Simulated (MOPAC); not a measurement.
Input file for MOPAC: AM1 on C2H8BN (SMILES CBNC).

```
AM1 1SCF PRECISE CHARGE=0 THREADS=1
C2H8BN

C      1.94887991 1     0.44665348 1    -0.11941248 1
B      0.42300164 1     0.50285351 1     0.25661547 1
N     -0.48350934 1    -0.44563993 1    -0.20637197 1
C     -1.90887119 1    -0.50538599 1     0.06605229 1
H      2.25499115 1     1.36837759 1    -0.62490099 1
H      2.56602881 1     0.38729202 1     0.78300548 1
H      2.21991391 1    -0.39363328 1    -0.76490937 1
H     -0.00889484 1     1.37250371 1     0.95971509 1
H     -0.15110344 1    -1.19137571 1    -0.80103170 1
H     -2.18215654 1    -1.43486739 1     0.57343135 1
H     -2.49682997 1    -0.43528516 1    -0.85343854 1
H     -2.18145009 1     0.32850717 1     0.71034052 1
```

Output:

```
*******************************************************************************
 **                                                                           **
 **                              MOPAC v23.2.5                                **
 **                                                                           **
 *******************************************************************************
 ** MOPAC's Digital Object Identifier: https://doi.org/10.5281/zenodo.6511958 **
 **                                                                           **
 ** Please cite the open-source release paper for use of this MOPAC version:  **
 ** J. E. Moussa and J. J. P. Stewart (2026)                                  **
 ** MOPAC: An open-source semiempirical molecular orbital program             **
 ** J. Open Source Softw., 11(119), 8025, https://doi.org/10.21105/joss.08025 **
 *******************************************************************************

                              AM1 CALCULATION RESULTS

 *******************************************************************************
 *  AM1        - The AM1 Hamiltonian to be used
 *
 *
 *
 *                 CHARGE ON SYSTEM = 0
 *
 *
 *
 *  PRECISE    - TIGHTER CRITERIA TO BE USED
 *  1SCF       - DO 1 SCF AND THEN STOP
 *  THREADS=1  - MULTI-THREADING NOT USED
 *  T=         - A TIME OF 172800.0 SECONDS REQUESTED
 *  DUMP=N     - RESTART FILE WRITTEN EVERY 7200.0 SECONDS REQUESTED
 *******************************************************************************
AM1 1SCF PRECISE CHARGE=0 THREADS=1
 C2H8BN

   ATOM   CHEMICAL          X               Y               Z
  NUMBER   SYMBOL      (ANGSTROMS)     (ANGSTROMS)     (ANGSTROMS)

     1       C          1.94887991  *   0.44665348  *  -0.11941248  *
     2       B          0.42300164  *   0.50285351  *   0.25661547  *
     3       N         -0.48350934  *  -0.44563993  *  -0.20637197  *
     4       C         -1.90887119  *  -0.50538599  *   0.06605229  *
     5       H          2.25499115  *   1.36837759  *  -0.62490099  *
     6       H          2.56602881  *   0.38729202  *   0.78300548  *
     7       H          2.21991391  *  -0.39363328  *  -0.76490937  *
     8       H         -0.00889484  *   1.37250371  *   0.95971509  *
     9       H         -0.15110344  *  -1.19137571  *  -0.80103170  *
    10       H         -2.18215654  *  -1.43486739  *   0.57343135  *
    11       H         -2.49682997  *  -0.43528516  *  -0.85343854  *
    12       H         -2.18145009  *   0.32850717  *   0.71034052  *



          CARTESIAN COORDINATES

    NO.       ATOM           X           Y           Z

     1         C          1.9489      0.4467     -0.1194
     2         B          0.4230      0.5029      0.2566
     3         N         -0.4835     -0.4456     -0.2064
     4         C         -1.9089     -0.5054      0.0661
     5         H          2.2550      1.3684     -0.6249
     6         H          2.5660      0.3873      0.7830
     7         H          2.2199     -0.3936     -0.7649
     8         H         -0.0089      1.3725      0.9597
     9         H         -0.1511     -1.1914     -0.8010
    10         H         -2.1822     -1.4349      0.5734
    11         H         -2.4968     -0.4353     -0.8534
    12         H         -2.1815      0.3285      0.7103

  H: (AM1): M.J.S. DEWAR ET AL, J. AM. CHEM. SOC. 107 3902-3909 (1985)
  B: (AM1): M.J.S. DEWAR ET AL, ORGANOMETALLICS, 7, 513-521 (1988)
  C: (AM1): M.J.S. DEWAR ET AL, J. AM. CHEM. SOC. 107 3902-3909 (1985)
  N: (AM1): M.J.S. DEWAR ET AL, J. AM. CHEM. SOC. 107 3902-3909 (1985)

           Empirical Formula: C2 H8 N B  =    12 atoms



      MOLECULAR POINT GROUP   :   Cs


      RHF CALCULATION, NO. OF DOUBLY OCCUPIED LEVELS = 12


 -------------------------------------------------------------------------------
 AM1 1SCF PRECISE CHARGE=0 THREADS=1
 C2H8BN



     1SCF WAS SPECIFIED, SO BFGS WAS NOT USED
     SCF FIELD WAS ACHIEVED


                              AM1 CALCULATION
                                                       MOPAC v23.2.5 Linux




          FINAL HEAT OF FORMATION =        -32.31575 KCAL/MOL =    -135.20908 KJ/MOL


          COSMO AREA              =        112.71 SQUARE ANGSTROMS
          COSMO VOLUME            =         95.13 CUBIC ANGSTROMS

          IONIZATION POTENTIAL    =         10.085029 EV
          HOMO LUMO ENERGIES (EV) =        -10.085  2.731
          NO. OF FILLED LEVELS    =         12
          MOLECULAR WEIGHT        =         56.9019         POINT GROUP:  Cs

          MOLECULAR DIMENSIONS (Angstroms)

            Atom       Atom       Distance
            H    11    H     6     5.38397
            H    10    H     5     3.32174
            H     7    H     8     3.02740


          SCF CALCULATIONS        =          1





   ATOM   CHEMICAL          X               Y               Z
  NUMBER   SYMBOL      (ANGSTROMS)     (ANGSTROMS)     (ANGSTROMS)

     1       C          1.94887991  *   0.44665348  *  -0.11941248  *
     2       B          0.42300164  *   0.50285351  *   0.25661547  *
     3       N         -0.48350934  *  -0.44563993  *  -0.20637197  *
     4       C         -1.90887119  *  -0.50538599  *   0.06605229  *
     5       H          2.25499115  *   1.36837759  *  -0.62490099  *
     6       H          2.56602881  *   0.38729202  *   0.78300548  *
     7       H          2.21991391  *  -0.39363328  *  -0.76490937  *
     8       H         -0.00889484  *   1.37250371  *   0.95971509  *
     9       H         -0.15110344  *  -1.19137571  *  -0.80103170  *
    10       H         -2.18215654  *  -1.43486739  *   0.57343135  *
    11       H         -2.49682997  *  -0.43528516  *  -0.85343854  *
    12       H         -2.18145009  *   0.32850717  *   0.71034052  *

                             CARTESIAN COORDINATES

   1    C        1.948879910     0.446653480    -0.119412480
   2    B        0.423001640     0.502853510     0.256615470
   3    N       -0.483509340    -0.445639930    -0.206371970
   4    C       -1.908871190    -0.505385990     0.066052290
   5    H        2.254991150     1.368377590    -0.624900990
   6    H        2.566028810     0.387292020     0.783005480
   7    H        2.219913910    -0.393633280    -0.764909370
   8    H       -0.008894840     1.372503710     0.959715090
   9    H       -0.151103440    -1.191375710    -0.801031700
  10    H       -2.182156540    -1.434867390     0.573431350
  11    H       -2.496829970    -0.435285160    -0.853438540
  12    H       -2.181450090     0.328507170     0.710340520


           Empirical Formula: C2 H8 N B  =    12 atoms



      MOLECULAR POINT GROUP   :   Cs


                  EIGENVALUES
 -35.75306 -29.69876 -26.12104 -19.85281 -16.40323 -14.74660 -14.62952 -13.21137
 -13.00836 -12.36816 -10.92937 -10.08503   2.73137   2.77284   4.14853   4.28432
   4.48645   4.81264   4.96679   5.10601   5.33558   5.55826   7.16478   7.72577


              NET ATOMIC CHARGES AND DIPOLE CONTRIBUTIONS

  ATOM NO.   TYPE          CHARGE      No. of ELECS.   s-Pop       p-Pop
    1          C          -0.296351        4.2964     1.23229     3.06406
    2          B           0.154044        2.8460     1.18569     1.66027
    3          N          -0.376420        5.3764     1.47131     3.90511
    4          C          -0.067425        4.0674     1.21217     2.85526
    5          H           0.079386        0.9206     0.92061
    6          H           0.079388        0.9206     0.92061
    7          H           0.061010        0.9390     0.93899
    8          H          -0.031055        1.0311     1.03106
    9          H           0.189687        0.8103     0.81031
   10          H           0.062205        0.9378     0.93779
   11          H           0.062183        0.9378     0.93782
   12          H           0.083347        0.9167     0.91665
 DIPOLE           X         Y         Z       TOTAL
 POINT-CHG.    -0.887    -0.458    -0.124     1.006
 HYBRID         0.158    -0.437    -0.341     0.577
 SUM           -0.729    -0.895    -0.465     1.245


          ATOMIC ORBITAL ELECTRON POPULATIONS

     Atom    s        px        py        pz
    1  C   1.23229   1.04055   1.00929   1.01422
    2  B   1.18569   0.66354   0.55560   0.44113
    3  N   1.47131   1.08847   1.31414   1.50250
    4  C   1.21217   0.83496   1.01627   1.00403
    5  H   0.92061
    6  H   0.92061
    7  H   0.93899
    8  H   1.03106
    9  H   0.81031
   10  H   0.93779
   11  H   0.93782
   12  H   0.91665

 **********************
 *                    *
 * JOB ENDED NORMALLY *
 *                    *
 **********************




 == MOPAC DONE ==
```

The run finished.

Cost: roughly 0.03 core-seconds.
